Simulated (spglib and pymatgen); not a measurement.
Space group Pnma (No. 62); a = 12.299 Å, b = 4.042 Å, c = 14.534 Å, α = 90.00°, β = 90.00°, γ = 90.00°

| atom | site | symmetry | x | y | z |
|---|---|---|---|---|---|
| Ba | 4c | .m. | 0.2415 | 0.7500 | 0.3378 |
| Dy | 4c | .m. | 0.0657 | 0.7500 | 0.1088 |
| Dy | 4c | .m. | 0.4203 | 0.2500 | 0.1015 |
| S | 4c | .m. | 0.2062 | 0.2500 | 0.1620 |
| S | 4c | .m. | 0.1231 | 0.2500 | 0.4764 |
| S | 4c | .m. | 0.0240 | 0.2500 | 0.7169 |
| S | 4c | .m. | 0.4183 | 0.2500 | 0.4237 |

Primitive lattice vectors (Å):
```
12.2991   0.0000   0.0000
 0.0000   4.0423   0.0000
 0.0000   0.0000  14.5344
```

Question: Compute the reciprocal basis b1, b2, b3 (a_i·b_j = 2π δ_ij).

Answer: rows in 1/Å:
```
0.5109  0.0000  0.0000
0.0000  1.5544  0.0000
0.0000  0.0000  0.4323
```

Zone volume 0.3433 Å⁻³.

Question: How many irreducible k-points remain of a Γ-centred 2×6×2 mesh, with time reversal?

Answer: 16 of 24.

Coordinates from mp-1193410 of the Materials Project (computed, not measured). By spglib and pymatgen, symprec 0.01 Å.
